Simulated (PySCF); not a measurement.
From computed data to an observable: chemical shift, span and skew from a shielding tensor

CH₄MgS, SMILES [CH3][Mg][SH]. Atoms are numbered in the order given.

```xyz
7

Mg     0.3928    -0.3131    -0.0843
C      2.0134    -1.5763    -0.3635
H      1.7156    -2.6280    -0.3185
H      2.7810    -1.4218     0.4007
H      2.4860    -1.4117    -1.3366
S     -1.4170     1.0831     0.1862
H     -1.1051     1.3462     1.4678
```
Charge 0, spin multiplicity 1.

Coordinates come from a PBE0-D3(BJ)/def2-TZVP optimisation. Other conformers were not sampled.

GIAO shieldings from PBE0/pcSseg-2 in PySCF, non-relativistic, no solvent. The symmetric part of the tensor of C2 has the principal values 201.4, 210.1, 211.3 ppm. The same nucleus in TMS has σ = 186.1 ppm at this level (PySCF, at its B3LYP-D3(BJ)/def2-TZVP geometry).

Q: Work out the isotropic shielding, the ¹³C shift against TMS, the span and the skew.

A: 
σ(iso) = (σ11 + σ22 + σ33)/3 = 207.6 ppm. δ = σ(ref) − σ(iso) = 186.1 − (207.6) = -21.5 ppm.
Span Ω = σ33 − σ11 = 9.9 ppm. Skew κ = 3(σ(iso) − σ22)/Ω = -0.76. Tumbling in solution averages the tensor to δ; in a static solid the shielding alone would spread this spin-1/2 line over Ω.
